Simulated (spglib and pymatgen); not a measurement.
# Na2CoGeO4: a form to analyse

This cell was written in a non-standard basis with a shifted origin.

```
CELL_PARAMETERS angstrom
      1.79670     1.61925    -8.11915
      2.18028     4.44617    -2.30605
      6.10806     0.42876     6.60160
ATOMIC_POSITIONS crystal
  Co 0.89689 0.45105 0.14291
  Co 0.69329 0.15465 0.43931
  Ge 0.39309 0.95845 0.13911
  Ge 0.19709 0.65445 0.44311
  Na 0.46149 0.38055 0.95661
  Na 0.12869 0.21335 0.62561
  Na 0.63049 0.71155 0.62561
  Na 0.95969 0.88235 0.95661
  O  0.17209 0.00385 0.41811
  O  0.11724 0.65235 0.59181
  O  0.47294 0.79665 0.99041
  O  0.94119 0.76915 0.18721
  O  0.41809 0.25785 0.16411
  O  0.57434 0.19525 0.59181
  O  0.64899 0.56135 0.39501
  O  0.01584 0.25375 0.99041
```

**Question.** Reduce this cell to its standard setting and name the space group.

**Answer.** Orthorhombic, point group mm2, Pearson symbol oP16; the primitive cell holds 16 atoms. Sites, in one of the equivalent choices of origin:

Space group Pmn2₁ (No. 31); a = 6.4754 Å, b = 6.2564 Å, c = 5.4626 Å, α = β = γ = 90.00°

```tsv
atom	site	symmetry	x	y	z
Na	4b	1	0.2491	0.3345	0.4909
Co	2a	m..	0.0000	0.1482	0.9968
Ge	2a	m..	0.5000	0.1520	0.0004
O	2a	m..	0.5000	0.1270	0.3248
O	2a	m..	0.0000	0.1039	0.3592
O	4b	1	0.2286	0.6993	0.4184
```

Structure: Materials Project mp-20161, relaxed with DFT. Worked out with spglib and pymatgen to 0.01 Å.
